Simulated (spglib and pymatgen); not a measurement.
This cell was written in a non-standard basis with a shifted origin.

```cif
data_Nb6S12Sn2
_chemical_formula_sum 'Nb6 S12 Sn2'
_space_group_name_H-M_alt 'P 1'
_space_group_IT_number 1
_cell_length_a 15.61112
_cell_length_b 15.61112
_cell_length_c 15.61112
_cell_angle_alpha 21.592
_cell_angle_beta 37.863
_cell_angle_gamma 21.592
loop_
_space_group_symop_operation_xyz
  'x, y, z'
loop_
_atom_site_label
_atom_site_type_symbol
_atom_site_fract_x
_atom_site_fract_y
_atom_site_fract_z
_atom_site_occupancy
Nb1 Nb 0.41477 0.62491 0.26334 1
Nb2 Nb 0.24810 0.12491 0.43001 1
Nb3 Nb 0.58143 0.12491 0.09667 1
Nb4 Nb 0.74810 0.62491 0.93001 1
Nb5 Nb 0.91477 0.12491 0.76334 1
Nb6 Nb 0.08143 0.62491 0.59667 1
S1 S 0.14203 0.56264 0.99060 1
S2 S 0.35753 0.34714 0.20610 1
S3 S 0.68751 0.35217 0.87109 1
S4 S 0.52252 0.18215 0.70610 1
S5 S 0.02252 0.35217 0.53608 1
S6 S 0.64203 0.39765 0.15559 1
S7 S 0.85753 0.18215 0.37109 1
S8 S 0.80702 0.56767 0.32058 1
S9 S 0.30702 0.39765 0.49060 1
S10 S 0.97201 0.40268 0.82058 1
S11 S 0.18751 0.18718 0.03608 1
S12 S 0.47201 0.56767 0.65559 1
Sn1 Sn 0.16477 0.87491 0.01334 1
Sn2 Sn 0.66477 0.37491 0.51334 1
```

Question: Find the space group, the conventional cell and the occupied Wyckoff positions.

Answer: Hexagonal, point group 6/mmm, Pearson symbol hP20; the primitive cell holds 20 atoms. Sites, in one of the equivalent choices of origin:

Space group P6₃/mcm (No. 193); a = b = 5.8484 Å, c = 14.4742 Å, α = β = 90.00°, γ = 120.00°

| atom | site | symmetry | x | y | z |
|---|---|---|---|---|---|
| Nb | 2a | -62m | 0.0000 | 0.0000 | 0.2500 |
| Nb | 4c | -6.. | 0.3333 | 0.6667 | 0.2500 |
| Sn | 2b | -3.m | 0.0000 | 0.0000 | 0.0000 |
| S | 12k | ..m | 0.3350 | 0.3350 | 0.6422 |

The structure is the DFT-relaxed one (GGA, GGA+U or r2SCAN) of Materials Project entry mp-9407. Analysis: spglib and pymatgen, 0.01 Å.
